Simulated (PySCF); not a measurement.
Gas-phase reaction: Ge2H6 + 2 Cl2 → 2 GeH2Cl2 + H2

Method: PySCF energies plus ideal-gas RRHO corrections (1 bar). † marks an energy on the PBE0/def2-TZVP geometry and frequencies; other levels use their own. MP2 and CCSD(T) freeze the core. 6-31G* has spherical d functions here. All species are closed-shell singlets. B3LYP is the form with VWN-RPA correlation. Ge: all electrons, no relativistic terms. MP2 isn't extrapolated to the basis-set limit. CCSD(T) isn't extrapolated to the basis-set limit.

```csv
level,"ΔH°(298 K), kJ"
B3LYP/6-31G*,-579
B3LYP/def2-TZVP†,-557
CCSD(T)/def2-SVP†,-598
CCSD(T)/def2-TZVPP†,[?]
MP2/def2-SVP†,[?]
MP2/def2-TZVPP†,-622
PBE/def2-SVP,[?]
PBE/def2-TZVP†,-539
PBE0/def2-TZVP,-566
LDA/def2-TZVP†,[?]
ωB97X-V/def2-TZVP†,-584
```

Problem. What belongs in the gaps?

Solution. 
- CCSD(T)/def2-TZVPP†, ΔH°(298 K), kJ: -585
- MP2/def2-SVP†, ΔH°(298 K), kJ: -637
- PBE/def2-SVP, ΔH°(298 K), kJ: -564
- LDA/def2-TZVP†, ΔH°(298 K), kJ: -534
